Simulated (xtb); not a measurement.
C3H8ClGe (SMILES [CH2][Ge]([CH3])([CH3])[Cl]), doublet, geometry from GFN2-xTB; GFN2-xTB (xtb 6.7.1).

xtb was given this input:
```
$ xtb mol.xyz --gfn 2 --uhf 1 --acc 30 --json

# file mol.xyz
13

C     -0.68305837     1.77176368    -0.77881214
Ge    -0.07393345     0.02819388    -0.25814201
C      1.57475739    -0.53778847    -1.23747980
C     -1.48542404    -1.37348655    -0.45651371
Cl     0.42643528     0.12953197     1.80601347
H     -0.72044357     2.59780372    -0.09191640
H     -1.00750360     1.98572929    -1.78079424
H      2.38128154     0.16622811    -1.05817881
H      1.88766370    -1.51913946    -0.89391273
H      1.38305960    -0.58433370    -2.30430997
H     -1.09660135    -2.33504469    -0.13520646
H     -2.35020708    -1.12802580     0.15193832
H     -1.79842851    -1.45039674    -1.49247025
```

Problem. Write the output that xtb gives for this input, abridged.

Solution. 
```
   ID    Z sym.   atoms
    1    6 C      1, 3, 4
    2   32 Ge     2
    3   17 Cl     5
    4    1 H      6-13

           -------------------------------------------------
          |                Calculation Setup                |
           -------------------------------------------------

           -------------------------------------------------
          |                 G F N 2 - x T B                 |
           -------------------------------------------------

          ...................................................
          :                      SETUP                      :
          :.................................................:
          :  # basis functions                  40          :
          :  # atomic orbitals                  38          :
          :  # shells                           20          :
          :  # electrons                        31          :
          :  max. iterations                   250          :
          :  Hamiltonian                  GFN2-xTB          :
          :  restarted?                      false          :
          :  GBSA solvation                  false          :
          :  PC potential                    false          :
          :  electronic temp.          300.0000000     K    :
          :  accuracy                   30.0000000          :
          :  -> integral cutoff          0.2000000E+02      :
          :  -> integral neglect         0.3000000E-06      :
          :  -> SCF convergence          0.3000000E-04 Eh   :
          :  -> wf. convergence          0.3000000E-02 e    :
          :  Broyden damping             0.4000000          :
          :  net charge                          0          :
          :  unpaired electrons                  1          :
          ...................................................

 iter      E             dE          RMSdq      gap      omega  full diag
   1    -16.7912666 -0.167913E+02  0.516E+00    4.64       0.0  T
   2    -16.5341770  0.257090E+00  0.558E+00    7.11       1.0  T
   3    -17.0829070 -0.548730E+00  0.197E+00    5.86       1.0  T
   4    -17.0406076  0.422994E-01  0.187E+00    6.14       1.0  T
   5    -17.0912477 -0.506402E-01  0.248E-01    5.98       1.0  T
   6    -17.0918402 -0.592502E-03  0.110E-01    5.89       1.0  T
   7    -17.0918430 -0.278101E-05  0.574E-02    5.90       1.0  T
   8    -17.0918572 -0.142178E-04  0.382E-02    5.89       1.0  T
   9    -17.0918600 -0.279462E-05  0.179E-02    5.88       1.6  T
  10    -17.0918614 -0.138469E-05  0.109E-02    5.88       2.5  T

   *** convergence criteria satisfied after 10 iterations ***

         :::::::::::::::::::::::::::::::::::::::::::::::::::::
         ::                     SUMMARY                     ::
         :::::::::::::::::::::::::::::::::::::::::::::::::::::
         :: total energy             -16.925946959324 Eh    ::
         :: gradient norm              0.000143893394 Eh/a0 ::
         :: HOMO-LUMO gap              5.882958586989 eV    ::
         ::.................................................::
         :: SCC energy               -17.091826569648 Eh    ::
         :: -> isotropic ES            0.002987692094 Eh    ::
         :: -> anisotropic ES          0.002762601647 Eh    ::
         :: -> anisotropic XC          0.009041949837 Eh    ::
         :: -> dispersion             -0.008296575518 Eh    ::
         :: repulsion energy           0.165879610324 Eh    ::
         :: add. restraining           0.000000000000 Eh    ::
         :: total charge               0.000000000000 e     ::
         :::::::::::::::::::::::::::::::::::::::::::::::::::::

           -------------------------------------------------
          |                Property Printout                |
           -------------------------------------------------

    * Orbital Energies and Occupations

         #    Occupation            Energy/Eh            Energy/eV
      -------------------------------------------------------------
         1        2.0000           -1.0321859             -28.0872
       ...           ...                  ...                  ...
         4        2.0000           -0.5809869             -15.8095
         5        2.0000           -0.5595286             -15.2255
         6        2.0000           -0.4874482             -13.2641
         7        2.0000           -0.4842826             -13.1780
         8        2.0000           -0.4799180             -13.0592
         9        2.0000           -0.4790412             -13.0354
        10        2.0000           -0.4776828             -12.9984
        11        2.0000           -0.4371405             -11.8952
        12        2.0000           -0.4339064             -11.8072
        13        2.0000           -0.4332536             -11.7894
        14        2.0000           -0.4075287             -11.0894
        15        2.0000           -0.4049025             -11.0180
        16        1.0000           -0.3487033              -9.4887 (HOMO)
        17                         -0.1325085              -3.6057 (LUMO)
        18                         -0.0781815              -2.1274
        19                         -0.0283275              -0.7708
        20                         -0.0201185              -0.5475
        21                          0.0438710               1.1938
        22                          0.0438893               1.1943
        23                          0.0603917               1.6433
        24                          0.0623780               1.6974
        25                          0.0866974               2.3592
        26                          0.1671657               4.5488
        27                          0.1747883               4.7562
       ...                                ...                  ...
        38                          1.2044240              32.7740
      -------------------------------------------------------------
                  HL-Gap            0.2161947 Eh            5.8830 eV
             Fermi-level           -0.3086901 Eh           -8.3999 eV

     #   Z          covCN         q      C6AA      α(0)
     1   6 C        2.746    -0.138    31.518     9.193
     2  32 Ge       3.472     0.216   170.608    23.617
     3   6 C        3.656    -0.148    23.689     6.987
     4   6 C        3.656    -0.148    23.689     6.987
     5  17 Cl       0.816    -0.218   105.927    15.745
     6   1 H        0.926     0.066     2.133     2.284
     7   1 H        0.926     0.059     2.216     2.328
     8   1 H        0.925     0.052     2.290     2.367
     9   1 H        0.925     0.055     2.264     2.353
    10   1 H        0.925     0.049     2.336     2.390
    11   1 H        0.925     0.054     2.265     2.353
    12   1 H        0.925     0.052     2.290     2.367
    13   1 H        0.925     0.049     2.336     2.390

 Mol. C6AA /au·bohr⁶  :       2557.773435
 Mol. C8AA /au·bohr⁸  :      99214.059944
 Mol. α(0) /au        :         81.359340

Wiberg/Mayer (AO) data.
largest (>0.10) Wiberg bond orders for each atom

 ---------------------------------------------------------------------------
     #   Z sym  total        # sym  WBO       # sym  WBO       # sym  WBO
 ---------------------------------------------------------------------------
     1   6 C    3.248 --     2 Ge   1.018     7 H    0.970     6 H    0.967
                             3 C    0.114     4 C    0.113
     2  32 Ge   3.947 --     5 Cl   1.087     1 C    1.018     4 C    0.837
                             3 C    0.837
     3   6 C    3.988 --    10 H    0.972     8 H    0.970     9 H    0.967
                             2 Ge   0.837     1 C    0.114
     4   6 C    3.988 --    13 H    0.972    12 H    0.970    11 H    0.967
                             2 Ge   0.837     1 C    0.113
     5  17 Cl   1.267 --     2 Ge   1.087
     6   1 H    0.996 --     1 C    0.967
     7   1 H    0.997 --     1 C    0.970
     8   1 H    0.997 --     3 C    0.970
     9   1 H    0.997 --     3 C    0.967
    10   1 H    0.998 --     3 C    0.972
    11   1 H    0.997 --     4 C    0.967
    12   1 H    0.997 --     4 C    0.970
    13   1 H    0.998 --     4 C    0.972
 ---------------------------------------------------------------------------

Topologies differ in total number of bonds
Writing topology from bond orders to xtbtopo.mol

molecular dipole:
                 x           y           z       tot (Debye)
 q only:       -0.206      -0.108      -0.925
   full:       -0.223      -0.204      -1.093       2.882
molecular quadrupole (traceless):
                xx          xy          yy          xz          yz          zz
 q only:        1.148      -0.168       1.847      -1.066      -0.168      -2.995
  q+dip:        0.548      -0.543       2.591      -0.925      -0.082      -3.139
   full:        1.249      -0.157       2.174      -1.267       0.040      -3.424

           -------------------------------------------------
          | TOTAL ENERGY              -16.925946959324 Eh   |
          | GRADIENT NORM               0.000143893394 Eh/α |
          | HOMO-LUMO GAP               5.882958586989 eV   |
           -------------------------------------------------

normal termination of xtb
```
